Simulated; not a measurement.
Reaction (SMILES): [SiH3]CC=C(Cl)Cl + 4 C (CH4) -> C=C (C2H4) [ethene] + CC (C2H6) + 2 CCl (CH3Cl) + C[SiH3]
Each molecule is optimised on its own at B3LYP-D3(BJ)/def2-TZVP, one conformer each, not searched for the lowest.

Property: bond separation energy (electronic energy difference), in kcal/mol. Valence correlation only, unless marked. No spin-orbit coupling. No relativistic terms. Basis-set limits of correlation are two-point, X^-3; Hartree-Fock from the larger set. The bracket is a focal-point correction in the basis named.

| level | program | bond separation energy (kcal/mol) | minus last row |
|---|---|---|---|
| HF/6-31G* | unnamed code | 1.8 | -10.3 |
| HF/cc-pV(D+d)Z | unnamed code | 1.0 | -11.1 |
| HF/cc-pV(T+d)Z | unnamed code | 0.6 | -11.5 |
| HF/cc-pwCVTZ | unnamed code | 0.6 | -11.5 |
| SVWN5/def2-TZVPD | unnamed code | 19.6 | 7.5 |
| PBE/def2-TZVPD | unnamed code | 13.4 | 1.3 |
| BLYP-D3(BJ)/def2-TZVPD | unnamed code + dftd3 | 14.4 | 2.3 |
| PBE0-D3(BJ)/def2-TZVPD | unnamed code + dftd3 | 13.6 | 1.5 |
| PBE0-D4/def2-TZVP | unnamed code + dftd4 | 14.3 | 2.2 |
| PBE0/def2-TZVP | unnamed code | 11.8 | -0.3 |
| CAM-B3LYP/def2-TZVPD | unnamed code | 9.0 | -3.1 |
| LC-wPBE-D4/def2-TZVPD | unnamed code + dftd4 | 13.6 | 1.5 |
| B2GP-PLYP-D3(BJ)/def2-TZVPD | unnamed code + dftd3 | 13.6 | 1.5 |
| MP2/6-31G* | unnamed code | 16.0 | 3.9 |
| RI-MP2/CBS(cc-pV(T+d)Z,cc-pV(Q+d)Z) | unnamed code | 16.2 | 4.1 |
| SCS-MP2/6-31G* | unnamed code | 13.0 | 0.9 |
| SCS-MP2/cc-pV(D+d)Z | unnamed code | 12.7 | 0.6 |
| CCSD/cc-pV(T+d)Z | unnamed code | 9.5 | -2.6 |
| CCSD(T)/aug-cc-pV(D+d)Z | unnamed code | 12.2 | 0.1 |
| CCSD(T) with core electrons (1s frozen past Ne)/cc-pwCVTZ | unnamed code | 12.4 | 0.3 |
| RI-MP2/CBS(cc-pV(T+d)Z,cc-pV(Q+d)Z)+[CCSD(T)-MP2]/cc-pV(T+d)Z | unnamed code | 12.1 | 0.0 |
